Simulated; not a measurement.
Input for the program: R-CCSD(T)/aug-cc-pVDZ on C3H8 (SMILES CCC) with ghost functions, monomers drawn apart or pushed together.

Input for the program:
```yaml
crystal:
  periodic: [false, false, false]
  atoms:
    - {symbol: C, position_ang: [0.89516599, -0.76056270, 7.64662749]}
    - {symbol: C, position_ang: [0.40582263, -0.20201829, 6.31317617]}
    - {symbol: C, position_ang: [-0.43924531, 1.05841243, 6.47326658]}
    - {symbol: H, position_ang: [1.49747514, -1.66042194, 7.50819619]}
    - {symbol: H, position_ang: [1.50753888, -0.02734632, 8.17746955]}
    - {symbol: H, position_ang: [0.05436952, -1.01810285, 8.29549736]}
    - {symbol: H, position_ang: [-0.17746458, -0.96626286, 5.79094830]}
    - {symbol: H, position_ang: [1.26667465, 0.01501443, 5.67374223]}
    - {symbol: H, position_ang: [-0.78684471, 1.43377882, 5.50925814]}
    - {symbol: H, position_ang: [-1.31949670, 0.86308543, 7.09065550]}
    - {symbol: H, position_ang: [0.13214355, 1.85470163, 6.95672615]}
basis:
  gaussian:
    orbitals: aug-cc-pVDZ
    ghost_atoms:
      - {symbol: As, position_ang: [-0.33782335, -0.14148633, -0.37311706]}
      - {symbol: H, position_ang: [0.04429564, 0.01413480, -1.84203338]}
      - {symbol: H, position_ang: [0.72880487, -1.20703605, -0.14915932]}
      - {symbol: H, position_ang: [0.60853676, 0.97518613, 0.05119282]}
magnetization: {spin_polarized: false}
correlation: {method: ccsd_t, electrons: outside_noble_gas}
scf: {lower_state_search: off}
```

The log:

```
Functional definition: HF
[...]
these checks for a lower state are left out or cut short: stability, starts, cluster_reference, orbital_swaps, neighbouring_geometries, increment
integrals: 0.92 GiB planned
1833 factors; integrals over basis functions are off by at most 9.7e-4 eV
mean field: 0.55 GiB planned
mean field evaluation 1: about -3214.9334 eV, gradient 3.6e1 eV
mean field evaluation 2: about -3214.9335 eV, gradient 3.6e1 eV
mean field evaluation 4: about -3218.4250 eV, gradient 3.0e0 eV
mean field evaluation 8: about -3218.4629 eV, gradient 1.5e-1 eV
mean field -3218.46295028 eV, -118.2763318701 hartree, gradient 1.2e-6 eV, S^2 0.000000; 0 other end points of the search recorded, 0 dependent functions left out
3 core orbitals not correlated
reference -3218.46295028 eV, -118.2763318701 hartree; 10, 10 occupied and 191, 191 virtual orbitals, 1833 factors
second order -12.56496958 eV of doubles, -0.00000000 eV of singles
coupled cluster: 1.54 GiB planned
cycle   1  -13.50317857 eV  change   -9.4e-1 eV  update   7.0e-2
cycle   2  -13.86479410 eV  change   -3.6e-1 eV  update   2.0e-2
cycle   3  -13.90372665 eV  change   -3.9e-2 eV  update   5.9e-3
cycle   4  -13.90450103 eV  change   -7.7e-4 eV  update   1.6e-3
cycle   5  -13.90471459 eV  change   -2.1e-4 eV  update   4.2e-4
cycle   6  -13.90479253 eV  change   -7.8e-5 eV  update   1.2e-4
cycle   7  -13.90481457 eV  change   -2.2e-5 eV  update   3.3e-5
cycle   8  -13.90482829 eV  change   -1.4e-5 eV  update   9.0e-6
perturbative correction -0.41614552 eV, -0.0152930659 hartree
Total energy: -3232.78392409 eV, -118.8026179506 hartree
Checks for a lower state left out: stability, starts, cluster_reference, orbital_swaps, neighbouring_geometries, increment
```

Self-consistency was reached.

Cost: about 4 core-minutes (a rough figure).
